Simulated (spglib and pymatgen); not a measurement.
```cif
data_B2Mg16Rh8
_chemical_formula_sum 'Mg16 B2 Rh8'
_space_group_name_H-M_alt 'P 1'
_space_group_IT_number 1
_cell_length_a 8.58413
_cell_length_b 8.58413
_cell_length_c 8.58413
_cell_angle_alpha 60.000
_cell_angle_beta 60.000
_cell_angle_gamma 60.000
loop_
_space_group_symop_operation_xyz
  'x, y, z'
loop_
_atom_site_label
_atom_site_type_symbol
_atom_site_fract_x
_atom_site_fract_y
_atom_site_fract_z
_atom_site_occupancy
Mg1 Mg 0.44974 0.44974 0.05026 1
Mg2 Mg 0.19974 0.19974 0.80026 1
Mg3 Mg 0.05026 0.05026 0.44974 1
Mg4 Mg 0.80026 0.80026 0.19974 1
Mg5 Mg 0.05026 0.44974 0.44974 1
Mg6 Mg 0.80026 0.19974 0.19974 1
Mg7 Mg 0.44974 0.05026 0.05026 1
Mg8 Mg 0.19974 0.80026 0.80026 1
Mg9 Mg 0.44974 0.05026 0.44974 1
Mg10 Mg 0.19974 0.80026 0.19974 1
Mg11 Mg 0.05026 0.44974 0.05026 1
Mg12 Mg 0.80026 0.19974 0.80026 1
Mg13 Mg 0.62500 0.62500 0.12500 1
Mg14 Mg 0.62500 0.12500 0.62500 1
Mg15 Mg 0.62500 0.62500 0.62500 1
Mg16 Mg 0.12500 0.62500 0.62500 1
B1 B 0.75000 0.75000 0.75000 1
B2 B 0.50000 0.50000 0.50000 1
Rh1 Rh 0.40429 0.40429 0.40429 1
Rh2 Rh 0.46287 0.84571 0.84571 1
Rh3 Rh 0.40429 0.40429 0.78713 1
Rh4 Rh 0.84571 0.46287 0.84571 1
Rh5 Rh 0.78713 0.40429 0.40429 1
Rh6 Rh 0.84571 0.84571 0.84571 1
Rh7 Rh 0.40429 0.78713 0.40429 1
Rh8 Rh 0.84571 0.84571 0.46287 1
```

Task: Determine the space group and list the independent atoms.

Result: Cubic, point group m-3m, Pearson symbol cF104; the primitive cell holds 26 atoms. Sites, in one of the equivalent choices of origin:

Space group Fd-3m, origin choice 1 (No. 227); a = 12.1398 Å, b = 12.1398 Å, c = 12.1398 Å, α = 90.00°, β = 90.00°, γ = 90.00°

| atom | site | symmetry | x | y | z |
|---|---|---|---|---|---|
| Mg | 48f | 2.mm | 0.0000 | 0.0000 | 0.3003 |
| Mg | 16c | .-3m | 0.1250 | 0.1250 | 0.1250 |
| B | 8a | -43m | 0.0000 | 0.0000 | 0.0000 |
| Rh | 32e | .3m | 0.3457 | 0.3457 | 0.3457 |

Structure: Materials Project mp-568621, relaxed with DFT. By spglib and pymatgen, symprec 0.01 Å.
